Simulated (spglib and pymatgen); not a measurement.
Simulated powder pattern, Cu Kα, λ = 1.54184 Å (kinematic, ideal powder, no thermal factors, no anomalous dispersion; the 14 strongest lines at most, above 1 %, up to 2θ = 90°):

```
2θ (°)  I/Imax (%)
------  ----------
13.02           56
13.68           52
19.47           21
19.81           20
26.20           22
27.56           15
30.09           23
30.68           28
30.76          100
30.97           48
41.29           19
45.38           21
47.91           40
53.75           17
```

Question: Which structure gives this pattern?
(A) AlSeCl7, P1 (No. 1), a = 6.3948 Å, b = 8.3033 Å, c = 9.9884 Å, α = 86.16°, β = 76.71°, γ = 83.58°
(B) VCl3O, Pnma (No. 62), a = 4.9640 Å, b = 9.3769 Å, c = 11.5330 Å, α = β = γ = 90.00°
(C) Ti(AlCl4)2, C2/c (No. 15), a = 17.8776 Å, b = 8.0524 Å, c = 11.8605 Å, α = γ = 90.00°, β = 128.78°
(D) Al2VCl8, C2/c (No. 15), a = 17.0264 Å, b = 7.9948 Å, c = 11.6703 Å, α = γ = 90.00°, β = 130.51°

Answer: D, Al2VCl8, C2/c (No. 15), a = 17.0264 Å, b = 7.9948 Å, c = 11.6703 Å, α = γ = 90.00°, β = 130.51°

Other candidates: VCl3O, DFT-relaxed, Materials Project mp-22938; Ti(AlCl4)2, DFT-relaxed, Materials Project mp-574112; AlSeCl7, DFT-relaxed, Materials Project mp-1205403.

Structure: Materials Project mp-568443, relaxed with DFT. By spglib and pymatgen, symprec 0.01 Å.
